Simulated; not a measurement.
1 ML Fe on Mo(110), 2 substrate layers, relaxed: J_ij.

Method: PBE; plane-wave spin-polarised DFT, collinear, PAW, exchange couplings from one run's states; PAW set soft_1. Run with cutoff 420 eV, 14×14×1 k-mesh, Fermi-Dirac occupations, smearing width 0.1 eV, search for lower states off, 22×22×1 mesh for the sums, bands up to c44, rigid moments, PAW set soft 1, starting moments 0 0 2.6 μB. The run is spin-polarised, with a total moment of 2.44 μB a cell. The program's warnings: stability check not made. Functional: PBE. The state is ferromagnetic and need not be the lowest. Couplings at rigid moments, which can miss size and sign. The program's own search for lower states was off in the run that this rests on.

J_ij by shell of neighbours. Convention: E = -sum over ordered pairs i != j of J_ij e_i.e_j, unit vectors, each pair twice; J > 0 favours parallel moments.

| from | to | distance (Å) | count | J_ij (meV) |
| --- | --- | --- | --- | --- |
| Fe3 | Fe | 2.73 | 4 | 10.8 |
| Fe3 | Fe | 3.15 | 2 | -9.58 |
| Fe3 | Fe | 4.45 | 2 | 4.33 |
| Fe3 | Fe | 5.22 | 4 | 3.16 |
| Fe3 | Fe | 5.45 | 4 | -0.746 |
| Fe3 | Fe | 6.29 | 2 | 0.911 |
| Fe3 | Fe | 6.86 | 4 | -0.176 |
| Fe3 | Fe | 7.71 | 4 | -0.509 |
| Fe3 | Fe | 8.18 | 4 | -1.09 |
| Fe3 | Fe | 8.18 | 4 | 0.896 |

In doubt: couplings from runs with rigid moments are approximate, which bears on exchange couplings and what follows from them.

**Question.** Read off the main features.

The strongest coupling is positive, which favours parallel moments, and the two atoms that it joins are parallel in this run. The largest J_ij, 10.8 meV, joins Fe and Fe at 2.73 Å; values above a tenth of it reach out to 8.18 Å.

Wall times in the study that this comes from, which may hold more runs than are used here (PBE, spin-polarised, FeMo2, cutoff 420 eV), all on 4 threads of Arm Neoverse V1, shared host:

| run | atoms | k-mesh | runs | wall time |
| --- | --- | --- | --- | --- |
| relaxation of atoms | 3 | 10×10×1 | 1 | 24 s |
| relaxation of atoms | 3 | 14×14×1 | 1 | 29 s |
| SCF | 3 | 14×14×1 | 1 | 14 s |
| SCF | 6 | 7×14×1 | 1 | 20 s |
| SCF | 6 | 14×7×1 | 1 | 30 s |
| SCF, exchange couplings and bands, from a saved state | 3 | 14×14×1 | 6 | 87 s to 7.4 min each |
| SCF and magnetic anisotropy, from a saved state | 3 | 14×14×1 | 1 | 2.1 min |
| SCF, exchange couplings and bands, from a saved state | 6 | 14×7×1 | 1 | 37 min |

Each time is that of one step. Some steps read the files of earlier runs, which need not all be listed here.

[Hosts, paths, dates, database ids (printed as entryN), source tags and the programs' standing remarks are cut or masked in the printed files.]

[Where a cell is said to come from a database of computed structures, the database is the Materials Project.]
